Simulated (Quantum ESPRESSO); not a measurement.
Cs₂TlAsF₆, space group Fm-3m (No. 225):

```
CELL_PARAMETERS angstrom
      0.00000     4.79044     4.79044
      4.79044     0.00000     4.79044
      4.79044     4.79044     0.00000
ATOMIC_POSITIONS crystal
  Cs 0.75000 0.75000 0.75000
  Cs 0.25000 0.25000 0.25000
  Tl 0.50000 0.50000 0.50000
  As 0.00000 0.00000 0.00000
  F  0.78296 0.21704 0.21704
  F  0.21704 0.78296 0.78296
  F  0.21704 0.78296 0.21704
  F  0.78296 0.21704 0.78296
  F  0.21704 0.21704 0.78296
  F  0.78296 0.78296 0.21704
```
The geometry is a computed Materials Project entry, not a measured one. It is Cs2TlAsF6 in Fm-3m; whether this form has been observed was not checked. Stability against distortions was not tested.

```tsv
site	Wyckoff letter	site symmetry
Cs	c	-43m
Tl	b	m-3m
As	a	m-3m
F	e	4mm
```

Cores are frozen. Against all-electron runs on small test molecules, this scheme's |Vzz| missed by −6 to +4 % (−29 % in KF) on F.

**Question.** Where does symmetry force the field gradient to vanish or to be axial, and what does the PAW reconstruction of the field gradient on a scalar-relativistic PBE ground state (a modified build of Quantum ESPRESSO, JTH datasets) give?

**Answer.** 
| site | by symmetry | Vzz (a.u.) | η_Q |
|---|---|---|---|
| Cs | vanishes (cubic site) | 0 | – |
| Tl | vanishes (cubic site) | 0 | – |
| As | vanishes (cubic site) | 0 | – |
| F | axial, η = 0 (an axis of order 3 or more) | 0.871 | 0.00 |
